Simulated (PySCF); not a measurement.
Gas-phase reaction: GeO + F₂O → GeF₂ + O₂

Energies from PySCF, thermal terms from the rigid-rotor harmonic-oscillator model, ideal gas at 1 bar. † marks an energy on the PBE0/def2-TZVP geometry and frequencies; other levels use their own. MP2 freezes the core. Open shells (unrestricted): O₂ (multiplicity 3); the rest are closed-shell singlets. Ge: all electrons, no relativistic terms. MP2 isn't extrapolated to the basis-set limit.

```csv
level,"ΔH°(298 K), kJ"
BLYP/def2-TZVP†,-496
HF/def2-TZVP†,-710
MP2/def2-TZVPP†,-529
PBE/def2-SVP,___
PBE/def2-TZVP†,___
PBE0/def2-QZVP†,-551
r2SCAN/def2-TZVP†,___
LDA/def2-TZVP†,___
ωB97X-V/def2-TZVP†,-552
```

**Question.** Complete the blanks.

**Answer.** 
- PBE/def2-SVP, ΔH°(298 K), kJ: -501
- PBE/def2-TZVP†, ΔH°(298 K), kJ: -498
- r2SCAN/def2-TZVP†, ΔH°(298 K), kJ: -541
- LDA/def2-TZVP†, ΔH°(298 K), kJ: -488
